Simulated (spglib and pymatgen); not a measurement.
# EuSi2 in I4₁/amd

```cif
data_Eu4Si8
_chemical_formula_sum 'Eu4 Si8'
_space_group_name_H-M_alt 'I41/amd :1'
_space_group_IT_number 141
_space_group_name_Hall 'I 4bw 2bw -1bw'
_cell_length_a 4.27870
_cell_length_b 4.27870
_cell_length_c 13.68514
_cell_angle_alpha 90.000
_cell_angle_beta 90.000
_cell_angle_gamma 90.000
loop_
_atom_site_label
_atom_site_type_symbol
_atom_site_symmetry_multiplicity
_atom_site_Wyckoff_symbol
_atom_site_fract_x
_atom_site_fract_y
_atom_site_fract_z
_atom_site_occupancy
Eu1 Eu 4 a 0.00000 0.00000 0.00000 1
Si1 Si 8 e 0.00000 0.00000 0.41586 1
```

Problem. How many optical modes are there at Γ, of which symmetry, and which show in IR and Raman spectra?

Solution. Point group 4/mmm, 6 atoms in the primitive cell, 18 modes. Γ = A1g + 2B1g + 3Eg + 2A2u + B2u + 3Eu. Acoustic: A2u + Eu. IR active: A2u + 2Eu. Raman active: A1g + 2B1g + 3Eg. Silent: B2u. (Labels as in phonopy's character tables, standard setting.)

Structure: Materials Project mp-1072248, relaxed with DFT. Worked out with spglib and pymatgen to 0.01 Å.
